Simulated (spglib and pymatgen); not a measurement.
This cell was written in a non-standard basis with a shifted origin.

```cif
data_Al3Ho3Ni3
_chemical_formula_sum 'Al3 Ho3 Ni3'
_space_group_name_H-M_alt 'P 1'
_space_group_IT_number 1
_cell_length_a 7.89289
_cell_length_b 6.88301
_cell_length_c 7.89289
_cell_angle_alpha 29.302
_cell_angle_beta 81.911
_cell_angle_gamma 64.149
loop_
_space_group_symop_operation_xyz
  'x, y, z'
loop_
_atom_site_label
_atom_site_type_symbol
_atom_site_fract_x
_atom_site_fract_y
_atom_site_fract_z
_atom_site_occupancy
Al1 Al 0.06579 0.62091 0.15293 1
Al2 Al 0.29956 0.62091 0.38670 1
Al3 Al 0.53333 0.91960 0.62047 1
Ho1 Ho 0.29956 0.46970 0.88670 1
Ho2 Ho 0.88212 0.72202 0.46926 1
Ho3 Ho 0.71700 0.46970 0.30414 1
Ni1 Ni 0.96623 0.38714 0.05337 1
Ni2 Ni 0.29956 0.88714 0.88670 1
Ni3 Ni 0.63289 0.38714 0.72004 1
```

Q: Find the space group, the conventional cell and the occupied Wyckoff positions.

A: Hexagonal, point group -6m2, Pearson symbol hP9; the primitive cell holds 9 atoms. Sites, in one of the equivalent choices of origin:

Space group P-62m (No. 189); a = b = 6.883 Å, c = 3.863 Å, α = β = 90.00°, γ = 120.00°

```json
[
 {"atom": "Ho", "site": "3g", "symmetry": "m2m", "x": "0.4174", "y": "0.4174", "z": "0.5000"},
 {"atom": "Al", "site": "3f", "symmetry": "m2m", "x": "0.0000", "y": "0.2338", "z": "0.0000"},
 {"atom": "Ni", "site": "2c", "symmetry": "-6..", "x": "0.3333", "y": "0.6667", "z": "0.0000"},
 {"atom": "Ni", "site": "1b", "symmetry": "-62m", "x": "0.0000", "y": "0.0000", "z": "0.5000"}
]
```

Structure: Materials Project mp-2909, relaxed with DFT. (spglib and pymatgen; tolerance 0.01 Å.)
